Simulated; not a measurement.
A set of cells, compared by their Bader charge of Sc.

Cell A: Sc2CCl2 (P-3m1), 5 atoms in the cell; this is a cell whose start was taken from, or built on, an entry of a structure database, and that this text hasn't matched to a measured one, k-point mesh 12×12×4 on the run's own vectors.
```
Sc2CCl2
1.0
    3.41087     0.00000     0.00000
   -1.70544     2.95390     0.00000
    0.00000     0.00000     8.85277
Sc C Cl
2 1 2
Cartesian
  1.70544   0.98463   5.65164
  0.00000   1.96927   3.20113
  0.00000   0.00000   4.42638
  1.70544   0.98463   1.53698
  0.00000   1.96927   7.31579
```

Cell B: LiSc8(CCl2)4 (P-3m1), 21 atoms in the cell; this is a cell whose start was taken from, or built on, an entry of a structure database, and that this text hasn't matched to a measured one; metallic (partly filled levels) with PBE, k-point mesh 6×6×4 on the run's own vectors.
```xyz
21
Lattice="6.7996 0.0000 0.0000 -3.3998 5.8887 0.0000 0.0000 0.0000 8.9523" Properties=species:S:1:pos:R:3 pbc="T T T"
Sc     1.7060     0.9850     5.6839
Sc     0.0000     1.9700     3.2684
C      0.0000     0.0000     4.4761
Cl     1.7002     0.9816     1.5303
Cl     0.0000     1.9632     7.4220
Sc     0.0000     3.9258     5.6783
Sc    -1.6938     4.9037     3.2684
C      5.0997     2.9443     4.4761
Cl     0.0000     3.9258     1.5710
Cl    -1.6997     4.9071     7.4220
Sc     5.0936     0.9850     5.6839
Sc     3.3998     1.9629     3.2740
C      3.3998     0.0000     4.4761
Cl     5.0995     0.9816     1.5303
Cl     3.3998     1.9629     7.3812
Sc     3.3998     3.9187     5.6839
Sc     1.6938     4.9037     3.2684
C      1.6999     2.9443     4.4761
Cl     3.3998     3.9255     1.5303
Cl     1.6997     4.9071     7.4220
Li     0.0000     0.0000     0.0000
```

Cell C: LiSc4(CCl2)2 (P2/m), 11 atoms in the cell; this is a cell whose start was taken from, or built on, an entry of a structure database, and that this text hasn't matched to a measured one; metallic (partly filled levels) with PBE, k-point mesh 10×6×4 on the run's own vectors.
```xyz
11
Lattice="0.0000 -3.4054 0.0000 -5.8731 0.0000 0.0288 0.0486 0.0000 -8.9968" Properties=species:S:1:pos:R:3 pbc="T T T"
Sc    -3.8793     0.0000    -3.2975
Sc    -4.8701    -1.7027    -5.6613
C      0.0243     0.0000    -4.4984
Cl    -3.9045     0.0000    -7.4381
Cl    -4.8567    -1.7027    -1.4692
Sc    -0.9544    -1.7027    -3.3068
Sc    -1.9452     0.0000    -5.6705
C     -2.9122    -1.7027    -4.4840
Cl    -0.9678    -1.7027    -7.4988
Cl    -1.9200     0.0000    -1.5299
Li     0.0000     0.0000     0.0000
```

Plane-wave PAW calculations with the program, its default PAW set, cutoff 420 eV, 500 eV for r2SCAN. The structures are at rest with PBE+D3(BJ); other levels are single points on them. HSE06 runs on coarser k-point meshes. Some cells are metallic or hold partly filled levels, where a hybrid on a coarse mesh is less sure. Neutral cells; Fermi-Dirac smearing of at most 0.05 eV in the solids, energies taken to zero width. The lattices are those relaxed with PBE+D3(BJ), so at other levels the solids can be strained, which adds to the spread. Larger cells are relaxed from a start prepared with the learned potential CHGNet, on a coarser mesh till forces fall under 0.03 eV/Å, which some starts already meet. Cells are local rest points, mostly with their start's symmetry. A dispersion term ran beside these levels; it doesn't touch the electrons. Electrons of density maxima off the nuclei are shared among the atoms. Mean over the atoms, with the range where they differ; positive means electrons lost.

Problem. Predict the Bader charge of Sc (e) of each cell with r2SCAN.

Solution. 
| system | r2SCAN |
|---|---|
| A | 1.81 |
| B | 1.77 |
| C | 1.72 |

With r2SCAN the value is lowest for C and highest for A.

Problem. How do the other levels compare?

Solution. 
```tsv
cell	PBE	HSE06
A	1.74	1.86
B	1.69	1.81
C	1.65	1.76
```

With PBE the value is lowest for C and highest for A. With HSE06 the value is lowest for C and highest for A.
